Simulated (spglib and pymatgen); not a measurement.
Space group Cmcm (No. 63); a = 12.952 Å, b = 7.581 Å, c = 9.439 Å, α = β = γ = 90.00°

```json
[
 {"atom": "Tb", "site": "8g", "symmetry": "..m", "x": "0.3388", "y": "0.3332", "z": "0.2500"},
 {"atom": "Al", "site": "4c", "symmetry": "m2m", "x": "0.0000", "y": "0.1301", "z": "0.2500"},
 {"atom": "Al", "site": "16h", "symmetry": "1", "x": "0.1670", "y": "0.1687", "z": "0.0739"},
 {"atom": "Al", "site": "8f", "symmetry": "m..", "x": "0.0000", "y": "0.6664", "z": "0.0471"},
 {"atom": "Al", "site": "8g", "symmetry": "..m", "x": "0.1046", "y": "0.4446", "z": "0.2500"},
 {"atom": "Rh", "site": "8e", "symmetry": "2..", "x": "0.3278", "y": "0.0000", "z": "0.0000"},
 {"atom": "Rh", "site": "4a", "symmetry": "2/m..", "x": "0.0000", "y": "0.0000", "z": "0.0000"}
]
```

### Question
Describe the stacking of atomic layers parallel to (001) and the surface mesh of an ideal cut.

### Answer
Surface mesh 7.504 Å × 7.504 Å, angle 119.3°, area 49.09 Å². The stacking repeats (up to a lateral shift) every 9.439 Å. Layers (atoms within 0.1 Å grouped), per mesh:

| layer | height (Å) | atoms | gap to next (Å) |
|---|---|---|---|
| 1 | 0.00 | Al2 | 0.25 |
| 2 | 0.25 | Al | 0.44 |
| 3 | 0.70 | Rh3 | 0.44 |
| 4 | 1.14 | Al | 0.25 |
| 5 | 1.40 | Al2 | 1.66 |
| 6 | 3.06 | Al3 Tb2 | 1.66 |
| 7 | 4.72 | Al2 | 0.25 |
| 8 | 4.97 | Al | 0.44 |
| 9 | 5.42 | Rh3 | 0.44 |
| 10 | 5.86 | Al | 0.25 |
| 11 | 6.11 | Al2 | 1.66 |
| 12 | 7.78 | Al3 Tb2 | 1.66 |

The structure is the DFT-relaxed one (GGA, GGA+U or r2SCAN) of Materials Project entry mp-1208540. Analysis: spglib and pymatgen, 0.01 Å.
